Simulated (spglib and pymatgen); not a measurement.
Er$_{2}$(B$_{2}$Rh$_{3}$)$_{3}$ in P6/mmm

Space group P6/mmm (No. 191); a = b = 5.5517 Å, c = 8.5252 Å, α = β = 90.00°, γ = 120.00°

```csv
atom,site,symmetry,x,y,z
Er,2e,6mm,0.0000,0.0000,0.2946
B,2c,-6m2,0.3333,0.6667,0.0000
B,4h,3m.,0.3333,0.6667,0.3323
Rh,6i,2mm,0.5000,0.5000,0.1644
Rh,3g,mmm,0.5000,0.5000,0.5000
```

### Question
Expand the sites to the full conventional cell.

### Answer
17 atoms, in fractional coordinates:

| atom | x | y | z |
|---|---|---|---|
| Er | 0.0000 | 0.0000 | 0.2946 |
| Er | 0.0000 | 0.0000 | 0.7054 |
| B | 0.3333 | 0.6667 | 0.0000 |
| B | 0.6667 | 0.3333 | 0.0000 |
| B | 0.3333 | 0.6667 | 0.3323 |
| B | 0.3333 | 0.6667 | 0.6677 |
| B | 0.6667 | 0.3333 | 0.3323 |
| B | 0.6667 | 0.3333 | 0.6677 |
| Rh | 0.0000 | 0.5000 | 0.1644 |
| Rh | 0.0000 | 0.5000 | 0.8356 |
| Rh | 0.5000 | 0.0000 | 0.1644 |
| Rh | 0.5000 | 0.0000 | 0.8356 |
| Rh | 0.5000 | 0.5000 | 0.1644 |
| Rh | 0.5000 | 0.5000 | 0.8356 |
| Rh | 0.0000 | 0.5000 | 0.5000 |
| Rh | 0.5000 | 0.0000 | 0.5000 |
| Rh | 0.5000 | 0.5000 | 0.5000 |

Coordinates from mp-1225103 of the Materials Project (computed, not measured). Analysis: spglib and pymatgen, 0.01 Å.
